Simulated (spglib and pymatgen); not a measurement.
## Ba(BIr)₂: one structure

Space group I4/mmm (No. 139); a = 3.9448 Å, b = 3.9448 Å, c = 11.5211 Å, α = 90.00°, β = 90.00°, γ = 90.00°

| atom | site | symmetry | x | y | z |
|---|---|---|---|---|---|
| Ba | 2a | 4/mmm | 0.0000 | 0.0000 | 0.0000 |
| B | 4e | 4mm | 0.0000 | 0.0000 | 0.3175 |
| Ir | 4d | -4m2 | 0.0000 | 0.5000 | 0.2500 |

Question: Compute the powder pattern for Mo Kα radiation (λ = 0.71073 Å).

Answer: Simulated powder pattern, Mo Kα, λ = 0.71073 Å (kinematic, ideal powder, no thermal factors, no anomalous dispersion; the 30 strongest lines at most, above 1 %, up to 2θ = 45°):

| 2θ (°) | d (Å) | I/Imax (%) | hkl |
|---|---|---|---|
| 7.07 | 5.761 | 47 | (002) |
| 10.93 | 3.732 | 16 | (101) |
| 14.17 | 2.880 | 37 | (004) |
| 14.64 | 2.789 | 14 | (110) |
| 14.84 | 2.752 | 11 | (103) |
| 16.27 | 2.511 | 100 | (112) |
| 20.43 | 2.004 | 14 | (114) |
| 20.58 | 1.990 | 3.0 | (105) |
| 20.76 | 1.972 | 29 | (200) |
| 21.96 | 1.866 | 13 | (202) |
| 23.52 | 1.744 | 4.5 | (211) |
| 25.23 | 1.627 | 32 | (204) |
| 25.61 | 1.603 | 4.6 | (213) |
| 25.97 | 1.582 | 31 | (116) |
| 28.57 | 1.440 | 5.3 | (008) |
| 29.52 | 1.395 | 11 | (220) |
| 29.94 | 1.376 | 4.5 | (206) |
| 30.40 | 1.356 | 5.0 | (222) |
| 32.25 | 1.280 | 4.3 | (118) |
| 32.89 | 1.255 | 14 | (224) |
| 33.10 | 1.247 | 3.3 | (310) |
| 33.89 | 1.219 | 26 | (312) |
| 35.58 | 1.163 | 11 | (208) |
| 36.17 | 1.145 | 5.6 | (314) |
| 38.99 | 1.065 | 8.7 | (1 1 10) |
| 39.72 | 1.046 | 17 | (316) |
| 41.55 | 1.002 | 6.5 | (228) |
| 42.24 | 0.986 | 3.4 | (400) |
| 44.28 | 0.943 | 3.1 | (318) |
| 44.78 | 0.933 | 5.3 | (404) |

Structure: Materials Project mp-12073, relaxed with DFT. Worked out with spglib and pymatgen to 0.01 Å.
